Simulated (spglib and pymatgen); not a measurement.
Space group R3m, hexagonal axes (No. 160); a = 4.282 Å, b = 4.282 Å, c = 44.573 Å, α = 90.00°, β = 90.00°, γ = 120.00°

```tsv
atom	site	symmetry	x	y	z
Ge	3a	3m	0.0000	0.0000	0.3814
Sb	3a	3m	0.0000	0.0000	0.8709
Sb	3a	3m	0.0000	0.0000	0.6276
Te	3a	3m	0.0000	0.0000	0.4989
Te	3a	3m	0.0000	0.0000	0.2497
Te	3a	3m	0.0000	0.0000	0.0000
Te	3a	3m	0.0000	0.0000	0.7465
```

### Question
Describe the stacking of atomic layers parallel to (001) and the surface mesh of an ideal cut.

### Answer
Surface mesh 4.282 Å × 4.282 Å, angle 120.0°, area 15.88 Å². The stacking repeats (up to a lateral shift) every 14.858 Å. Layers (atoms within 0.1 Å grouped), per mesh:

```
layer  height (Å)  atoms  gap to next (Å)
-----  ----------  -----  ---------------
1            0.00     Te             1.72
2            1.72     Sb             2.03
3            3.75     Te             1.98
4            5.74     Sb             1.74
5            7.48     Te             2.14
6            9.62     Ge             1.41
7           11.03     Te             3.82
```

The structure is the DFT-relaxed one (GGA, GGA+U or r2SCAN) of Materials Project entry mp-1224348. By spglib and pymatgen, symprec 0.01 Å.
